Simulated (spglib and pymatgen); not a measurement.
An unreduced description of a crystal follows.

```cif
data_Bi4Se3Te3
_chemical_formula_sum 'Bi4 Se3 Te3'
_space_group_name_H-M_alt 'P 1'
_space_group_IT_number 1
_cell_length_a 10.77668
_cell_length_b 12.35563
_cell_length_c 12.35563
_cell_angle_alpha 19.970
_cell_angle_beta 42.779
_cell_angle_gamma 36.590
loop_
_space_group_symop_operation_xyz
  'x, y, z'
loop_
_atom_site_label
_atom_site_type_symbol
_atom_site_fract_x
_atom_site_fract_y
_atom_site_fract_z
_atom_site_occupancy
Bi1 Bi 0.74911 0.08503 0.69821 1
Bi2 Bi 0.23711 0.09573 0.19691 1
Bi3 Bi 0.27461 0.87873 0.01741 1
Bi4 Bi 0.77981 0.87583 0.51971 1
Se1 Se 0.19431 0.71093 0.76931 1
Se2 Se 0.26061 0.48433 0.60901 1
Se3 Se 0.75901 0.48473 0.10781 1
Te1 Te 0.80101 0.26913 0.93421 1
Te2 Te 0.71651 0.70123 0.28181 1
Te3 Te 0.30501 0.26463 0.43371 1
```

Question: What is the symmetry of this crystal? Give space group, standard cell and sites.

Answer: Monoclinic, point group m, Pearson symbol mS20; the primitive cell holds 10 atoms. Sites, in one of the equivalent choices of origin:

Space group Cm (No. 8); a = 21.123 Å, b = 4.285 Å, c = 7.415 Å, α = γ = 90.00°, β = 96.77°

```
atom  site  symmetry       x       y       z
----  ----  --------  ------  ------  ------
Bi      2a         m  0.0901  0.0000  0.7008
Bi      2a         m  0.0914  0.5000  0.1914
Bi      2a         m  0.4129  0.0000  0.8037
Bi      2a         m  0.4106  0.5000  0.3043
Te      2a         m  0.1750  0.0000  0.3912
Te      2a         m  0.3274  0.5000  0.6115
Te      2a         m  0.3269  0.0000  0.1065
Se      2a         m  0.0010  0.0000  0.0007
Se      2a         m  0.0022  0.5000  0.5015
Se      2a         m  0.1625  0.5000  0.8884
```

The structure is the DFT-relaxed one (GGA, GGA+U or r2SCAN) of Materials Project entry mp-1227439. (spglib and pymatgen; tolerance 0.01 Å.)
